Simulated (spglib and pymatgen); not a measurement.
Space group Pnma (No. 62); a = 6.348 Å, b = 3.855 Å, c = 7.003 Å, α = β = γ = 90.00°

| atom | site | symmetry | x | y | z |
|---|---|---|---|---|---|
| Hf | 4c | .m. | 0.0037 | 0.2500 | 0.6949 |
| Co | 4c | .m. | 0.1509 | 0.2500 | 0.0655 |
| Si | 4c | .m. | 0.2830 | 0.2500 | 0.3931 |

### Question
Decompose the zone-centre vibrations into irreducible representations and say which are IR or Raman active.

### Answer
Point group mmm, 12 atoms in the primitive cell, 36 modes. Γ = 6Ag + 3B1g + 6B2g + 3B3g + 3Au + 6B1u + 3B2u + 6B3u. Acoustic: B1u + B2u + B3u. IR active: 5B1u + 2B2u + 5B3u. Raman active: 6Ag + 3B1g + 6B2g + 3B3g. Silent: 3Au. (Labels as in phonopy's character tables, standard setting.)

The structure is the DFT-relaxed one (GGA, GGA+U or r2SCAN) of Materials Project entry mp-1103227. (spglib and pymatgen; tolerance 0.01 Å.)
